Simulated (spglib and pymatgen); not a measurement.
Given:

```yaml
crystal:
  lattice:
    - [1.76317, 1.01797, 6.09155]
    - [-1.76317, 1.01797, 6.09155]
    - [0.00000, -2.03593, 6.09155]
  atoms:
    - { symbol: Fe, position: [0.00000, 0.00000, 0.00000] }
    - { symbol: Cl, position: [0.74215, 0.74215, 0.74215] }
    - { symbol: Cl, position: [0.25785, 0.25785, 0.25785] }
```

### Question
What is the symmetry of this crystal? Give space group, standard cell and sites.

### Answer
Trigonal, point group -3m, Pearson symbol hR3; the primitive cell holds 3 atoms. Sites, in one of the equivalent choices of origin:

Space group R-3m, hexagonal axes (No. 166); a = 3.526 Å, b = 3.526 Å, c = 18.275 Å, α = 90.00°, β = 90.00°, γ = 120.00°

```tsv
atom	site	symmetry	x	y	z
Fe	3a	-3m	0.0000	0.0000	0.0000
Cl	6c	3m	0.0000	0.0000	0.2579
```

Structure: Materials Project mp-23229, relaxed with DFT. Worked out with spglib and pymatgen to 0.01 Å.
